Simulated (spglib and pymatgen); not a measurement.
Space group F-43m (No. 216); a = b = c = 6.930 Å, α = β = γ = 90.00°

```
atom  site  symmetry       x       y       z
----  ----  --------  ------  ------  ------
Er      4d      -43m  0.7500  0.7500  0.7500
Cd      4a      -43m  0.0000  0.0000  0.0000
Ni     16e       .3m  0.3740  0.3740  0.3740
```

Problem. Generate every atomic position in the conventional cell.

Solution. 24 atoms, in fractional coordinates:

```csv
atom,x,y,z
Er,0.2500,0.2500,0.7500
Er,0.2500,0.7500,0.2500
Er,0.7500,0.2500,0.2500
Er,0.7500,0.7500,0.7500
Cd,0.0000,0.0000,0.0000
Cd,0.0000,0.5000,0.5000
Cd,0.5000,0.0000,0.5000
Cd,0.5000,0.5000,0.0000
Ni,0.1260,0.1260,0.3740
Ni,0.1260,0.3740,0.1260
Ni,0.1260,0.6260,0.8740
Ni,0.1260,0.8740,0.6260
Ni,0.3740,0.1260,0.1260
Ni,0.3740,0.3740,0.3740
Ni,0.3740,0.6260,0.6260
Ni,0.3740,0.8740,0.8740
Ni,0.6260,0.1260,0.8740
Ni,0.6260,0.3740,0.6260
Ni,0.6260,0.6260,0.3740
Ni,0.6260,0.8740,0.1260
Ni,0.8740,0.1260,0.6260
Ni,0.8740,0.3740,0.8740
Ni,0.8740,0.6260,0.1260
Ni,0.8740,0.8740,0.3740
```

Coordinates from mp-1072598 of the Materials Project (computed, not measured). (spglib and pymatgen; tolerance 0.01 Å.)
